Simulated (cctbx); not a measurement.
# A disordered crystal of nominal EuCu2S4

Cell a = 7.0840 Å, b = 7.0840 Å, c = 11.2720 Å, α = 90.00°, β = 90.00°, γ = 90.00°; space group I4_1/a (no. 88, origin choice 1); nominal formula EuCu2S4.

The data are simulated with cctbx, not measured: synchrotron X-rays, λ = 0.7749 Å, to d = 0.84 Å, 80 % of the full sphere, strongest reflection 70000 counts, noise from counting, a 1.5 % proportional error and a noise floor of 15 counts (s.d.); no absorption, and some extinction, which the refinements don't model.

With every site full:

```text
Rint 0.013, 248 unique reflections to 0.84 A
cycle     R1     wR2    GooF  max shift (A)
   1  0.2928  0.6146  63.327   0.01653
   2  0.0924  0.2681  27.624   0.00030
final R1 0.0921 wR2 0.2681 GooF 27.624  parameters 17  data/parameter 14.6
atom        x        y        z      Ueq    occ   su(xyz)  su(Uiso or U11)
Eu1    0.00000  0.00000  0.00000   0.0097  1.000  0.00000  0.0016
Cu2    0.50000  0.75000  0.12500  -0.0173  1.000  0.00000  0.0021  NPD
S1     0.77433  0.85715  0.20218  -0.0017  1.000  0.00098  0.0031  NPD
difference map: max 12.85 min -2.41 rms 1.28
Q1    0.0000  0.2500  0.6250    8   12.97  0.00 A from Cu2
Q2    0.1496  0.2635  0.4685   16    4.44  0.20 A from S1
Q3    0.0000  0.0000  0.0000    4    3.52  0.00 A from Eu1
Q4    0.0000  0.0000  0.1979    8    1.41  1.89 A from S1
Q5    0.2412  0.2307  0.3765   16    1.29  1.14 A from S1
Q6    0.0072  0.0582  0.1086   16    1.23  1.29 A from Eu1
```

With the occupancies of the suspect sites free, each still typed as its main element:

```text
Rint 0.013, 248 unique reflections to 0.84 A
cycle     R1     wR2    GooF  max shift (A)
   1  0.2709  0.5801  60.031   0.01686
   6  0.0053  0.0113   1.173   0.00001
final R1 0.0053 wR2 0.0113 GooF 1.170  parameters 19  data/parameter 13.1
atom        x        y        z      Ueq    occ   su(xyz)  su(Uiso or U11)
Eu1    0.00000  0.00000  0.00000   0.0060  0.788  0.00000  0.0001
Cu2    0.50000  0.75000  0.12500   0.0015  1.220  0.00000  0.0001
S1     0.77340  0.85705  0.20350   0.0067  1.000  0.00004  0.0002
su of occupancy Eu1: 0.001
su of occupancy Cu2: 0.002
difference map: max 0.20 min -0.30 rms 0.07
Q1    0.1692  0.1947  0.8944   16    0.20  1.51 A from S1
Q2    0.0426  0.3328  0.0151   16    0.17  1.95 A from S1
Q3    0.0535  0.1251  0.6988   16    0.17  1.27 A from Cu2
Q4    0.0538  0.0791  0.5570   16    0.16  1.48 A from Cu2
Q5    0.0309  0.3318  0.8373   16    0.15  1.51 A from S1
Q6    0.1490  0.1592  0.6834   16    0.15  1.40 A from Cu2
```

**Question.** What is the disorder?

X-rays count electrons. Eu1 refines to 0.788(0.001), or 49.6 electrons; the site truly holds 0.6 Eu and 0.4 Cu, 49.4 electrons, which is 0.784 of Eu; Cu2 refines to 1.220(0.002), or 35.4 electrons; the site truly holds 0.8 Cu and 0.2 Eu, 35.8 electrons, which is 1.234 of Cu. A value under 1 can't tell vacancies from a lighter guest, and one over 1 needs a heavier guest; chemistry or a second radiation must settle which. Occupancy correlates with U and the scale, and the two elements' form factors differ in shape, so the match is approximate.

Freeing them takes R1 from 0.0921 to 0.0053 and GooF from 27.62 to 1.17.

This is a model crystal, built by substitution and not relaxed, with assumed displacement parameters.

What the underlying runs cost (cctbx, EuCu2S4), all on 1 thread of Arm Neoverse N1, shared host:

| run | wall time |
| --- | --- |
| refinement (altered settings) | 0.63 s |
| refinement | 0.81 s |

[Middle refinement cycles are left out of these outputs.]

[Logs are printed without paths, hosts, clocks, repeated set-up lines and the standing remarks that a program may print on its own settings, such as how far it seeks lower states.]
